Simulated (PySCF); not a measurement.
Gas-phase reaction: Ge(OH)₄ + 4 H₂ ⇌ GeH₄ + 4 H₂O

Method: PySCF energies plus ideal-gas RRHO corrections (1 bar). † marks an energy on the PBE0/def2-TZVP geometry and frequencies; other levels use their own. MP2 freezes the core. 6-31G* has spherical d functions here. All species are closed-shell singlets. B3LYP is the form with VWN-RPA correlation. Ge: all electrons, no relativistic terms. Ge(OH)₄: computed as isolated molecules; such fragments, hydroxides, amides, oligomers or adducts are transient or little studied in the gas. MP2 isn't extrapolated to the basis-set limit; its ΔH°(298 K) is 154.1 kJ in def2-SVP and 154.7 kJ in def2-TZVPP. The harmonic model lacks anharmonicity and excited electronic states, which grow with temperature; levels with a mode under 35 cm⁻¹ are left out. Internal rotation in Ge(OH)₄ is treated as a harmonic vibration of one conformer, which makes the entropy rough.

```
level               ΔE electronic, kJ  ΔH°(298 K), kJ  ΔS°(298 K), J/K  ΔG°(600 K), kJ
------------------  -----------------  --------------  ---------------  --------------
B3LYP/6-31G*                      143             184              100             131
BLYP/def2-TZVP†                    93             137               98              86
M06-2X/def2-TZVP†                 177             222               98             170
MP2/def2-SVP†                     110             154               98             102
PBE/def2-TZVP†                     82             127               98              75
PBE0/def2-TZVP                     72             116               98              64
ωB97M-V/def2-TZVP†                102             146               98              94
ωB97X-V/def2-TZVP†                108             152               98             100
```
ΔH° is lowest at PBE0/def2-TZVP and highest at M06-2X/def2-TZVP†. No reference value is set beside these.
